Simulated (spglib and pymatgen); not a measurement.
Simulated powder pattern, Cu Kα, λ = 1.54184 Å (kinematic, ideal powder, no thermal factors, no anomalous dispersion; the 14 strongest lines at most, above 1 %, up to 2θ = 90°):

```tsv
2θ (°)	I/Imax (%)
36.49	100
36.57	33
42.36	59
42.43	59
42.44	59
61.45	16
61.46	16
61.51	16
61.57	32
61.62	16
73.63	7.6
73.74	11
77.53	15
77.53	7.5
```

Task: Which structure gives this pattern?
A) Sc(TiN)9, P-1 (No. 2), a = 5.2122 Å, b = 6.0301 Å, c = 6.7497 Å, α = 77.10°, β = 75.06°, γ = 73.18°
B) Ti3Zn3N, Fd-3m, origin choice 1 (No. 227), a = b = c = 11.4153 Å, α = β = γ = 90.00°
C) TiPN3, C2/c (No. 15), a = 9.3486 Å, b = 8.6524 Å, c = 4.9610 Å, α = γ = 90.00°, β = 101.68°

Result: A, Sc(TiN)9, P-1 (No. 2), a = 5.2122 Å, b = 6.0301 Å, c = 6.7497 Å, α = 77.10°, β = 75.06°, γ = 73.18°

Other candidates: Ti3Zn3N, DFT-relaxed, Materials Project mp-697075; TiPN3, DFT-relaxed, Materials Project mp-989624.

Coordinates from mp-37808 of the Materials Project (computed, not measured). Worked out with spglib and pymatgen to 0.01 Å.
